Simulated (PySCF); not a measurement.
C2H3ClO2Si, SMILES O1C=CO[SiH]1Cl.

Geometry: PBE0-D3(BJ)/def2-SVP. This is a generated structure with no PubChem entry under its InChIKey; it may be hypothetical.

Computed with PBE/def2-TZVP in PySCF.

Computed frontier levels, gap, dipole moment and polarisability:
```
Property                                                                                                        Value
---------------------------------------------------------------------------------------------  ----------------------
highest occupied level                                                                                       -5.34 eV
lowest empty level                                                                                           -0.75 eV
orbital gap                                                                                                   4.59 eV
dipole moment                                                                                                  0.93 D
quadrupole, principal values (traceless, Buckingham form, about the centre of nuclear charge)  -3.72, -2.90, 6.63 D·Å
mean static polarisability                                                                       61.3 bohr³ (9.08 Å³)
polarisability, principal values                                                               53.2, 56.6, 73.9 bohr³
```
